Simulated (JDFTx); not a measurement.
An input for a modified build of JDFTx (Ba2N monolayer, CANDLE, water, 1 M NaCl; bohr, hartree) and the course of its log:

```
lattice \
  7.6451140500 -3.8225570344 0.0000000000 \
  0.0000000000 6.6208629885 0.0000000000 \
  0.0000000000 0.0000000000 35.9047963679
coords-type Lattice
ion Ba 0.0000000000 0.0000000000 -0.0783629965 0
ion Ba 0.3333333333 0.6666666667 0.0783629965 0
ion N 0.6666666667 0.3333333333 0.0000000000 0
ion-species pseudo/ba_pbe_v1.upf
ion-species pseudo/n_pbe_v1.2.upf
elec-cutoff 20 100
elec-ex-corr gga-PBE
coulomb-interaction Slab 001
coulomb-truncation-embed 0 0 0
kpoint-folding 6 6 1
elec-smearing Fermi 0.01
elec-n-bands 21
target-mu -0.047407
electronic-scf nIterations 100 energyDiffThreshold 1e-07
fluid LinearPCM
pcm-variant CANDLE
fluid-solvent H2O
fluid-cation Na+ 1
fluid-anion Cl- 1
fluid-minimize nIterations 400 knormThreshold 1e-11
wavefunction read f0.wfns
elec-initial-eigenvals f0.eigenvals
elec-initial-fillings read f0.fillings
fluid-initial-state f0.fluidState
dump-name f0_u0.$VAR
dump End State Ecomponents EigStats BandEigs Forces ElecDensity IonicPositions Fillings Kpoints Dtot FluidDebug BoundCharge FluidDensity
```

```
[one cycle in 5 is shown, and the last three; fluid-solver lines are left out]
	FillingsUpdate:  mu: -0.047407000  nElectrons: 27.867919
SCF: Cycle:  0   G: -59.876348194997682   dG: +3.202e-01   |Residual|: 1.007e-01   |deigs|: 1.501e-05
	FillingsUpdate:  mu: -0.047407000  nElectrons: 27.784245
SCF: Cycle:  5   G: -59.530887508094608   dG: +6.715e-01   |Residual|: 4.231e-01   |deigs|: 2.997e-02
	FillingsUpdate:  mu: -0.047407000  nElectrons: 23.721392
SCF: Cycle: 10   G: -59.994650129114767   dG: -1.069e-01   |Residual|: 6.851e-02   |deigs|: 7.112e-03
	FillingsUpdate:  mu: -0.047407000  nElectrons: 24.671845
SCF: Cycle: 15   G: -60.151811273597104   dG: -7.046e-02   |Residual|: 5.183e-02   |deigs|: 1.566e-02
	FillingsUpdate:  mu: -0.047407000  nElectrons: 26.408902
SCF: Cycle: 20   G: -60.061874644455045   dG: -1.166e+00   |Residual|: 1.427e-01   |deigs|: 9.353e-02
	FillingsUpdate:  mu: -0.047407000  nElectrons: 24.585567
SCF: Cycle: 25   G: -60.180204288620963   dG: +8.264e-03   |Residual|: 1.159e-02   |deigs|: 3.345e-03
	FillingsUpdate:  mu: -0.047407000  nElectrons: 25.145749
SCF: Cycle: 30   G: -60.195278714506053   dG: -1.501e-03   |Residual|: 1.014e-02   |deigs|: 6.813e-04
	FillingsUpdate:  mu: -0.047407000  nElectrons: 24.933077
SCF: Cycle: 35   G: -60.190302042298839   dG: +1.406e-03   |Residual|: 2.546e-03   |deigs|: 1.449e-03
	FillingsUpdate:  mu: -0.047407000  nElectrons: 24.986264
SCF: Cycle: 40   G: -60.190627324044783   dG: -5.746e-02   |Residual|: 7.218e-03   |deigs|: 1.119e-02
	FillingsUpdate:  mu: -0.047407000  nElectrons: 24.882011
SCF: Cycle: 45   G: -60.190345088608836   dG: +6.574e-04   |Residual|: 2.121e-03   |deigs|: 9.284e-04
	FillingsUpdate:  mu: -0.047407000  nElectrons: 25.083283
SCF: Cycle: 50   G: -60.190664872058058   dG: -3.642e-03   |Residual|: 9.845e-03   |deigs|: 6.120e-03
	FillingsUpdate:  mu: -0.047407000  nElectrons: 25.365739
SCF: Cycle: 55   G: -60.194270226230785   dG: -4.103e-03   |Residual|: 1.997e-02   |deigs|: 6.727e-03
	FillingsUpdate:  mu: -0.047407000  nElectrons: 25.203637
SCF: Cycle: 60   G: -60.186322664973829   dG: -1.915e-01   |Residual|: 1.280e-02   |deigs|: 1.845e-02
	FillingsUpdate:  mu: -0.047407000  nElectrons: 25.001477
SCF: Cycle: 65   G: -60.189004231038815   dG: +2.474e-03   |Residual|: 4.934e-03   |deigs|: 7.120e-03
	FillingsUpdate:  mu: -0.047407000  nElectrons: 25.563896
SCF: Cycle: 70   G: -60.171366185196923   dG: +1.284e-02   |Residual|: 3.364e-02   |deigs|: 5.449e-03
	FillingsUpdate:  mu: -0.047407000  nElectrons: 24.852001
SCF: Cycle: 75   G: -60.189822015204285   dG: -1.750e-03   |Residual|: 1.696e-03   |deigs|: 2.165e-03
	FillingsUpdate:  mu: -0.047407000  nElectrons: 24.880012
SCF: Cycle: 80   G: -60.190438633304396   dG: +1.722e-03   |Residual|: 2.530e-03   |deigs|: 2.677e-03
	FillingsUpdate:  mu: -0.047407000  nElectrons: 25.668473
SCF: Cycle: 85   G: -60.174938717531880   dG: +1.465e-02   |Residual|: 3.728e-02   |deigs|: 8.934e-03
	FillingsUpdate:  mu: -0.047407000  nElectrons: 24.890497
SCF: Cycle: 90   G: -60.188433836616419   dG: -5.074e+00   |Residual|: 2.411e-03   |deigs|: 2.347e-01
	FillingsUpdate:  mu: -0.047407000  nElectrons: 25.021090
SCF: Cycle: 95   G: -60.187944501585470   dG: +2.657e-03   |Residual|: 4.629e-03   |deigs|: 4.645e-03
	FillingsUpdate:  mu: -0.047407000  nElectrons: 25.242032
SCF: Cycle: 97   G: -60.191021488876906   dG: -2.697e-03   |Residual|: 1.642e-02   |deigs|: 4.417e-03
	FillingsUpdate:  mu: -0.047407000  nElectrons: 25.452348
SCF: Cycle: 98   G: -60.189857727759055   dG: +1.164e-03   |Residual|: 2.620e-02   |deigs|: 2.562e-03
	FillingsUpdate:  mu: -0.047407000  nElectrons: 24.947692
SCF: Cycle: 99   G: -60.189156855574211   dG: +7.009e-04   |Residual|: 2.474e-03   |deigs|: 8.074e-03
SCF: None of the convergence criteria satisfied after 100 iterations.
IonicMinimize: Iter:   0  G: -60.189156855574211  |grad|_K:  0.000e+00
IonicMinimize: Converged (|grad|_K<1.000000e-04).
```

This run gave no converged result. The electronic loop ended without meeting its threshold, so the last energy, electron count and forces aren't results.
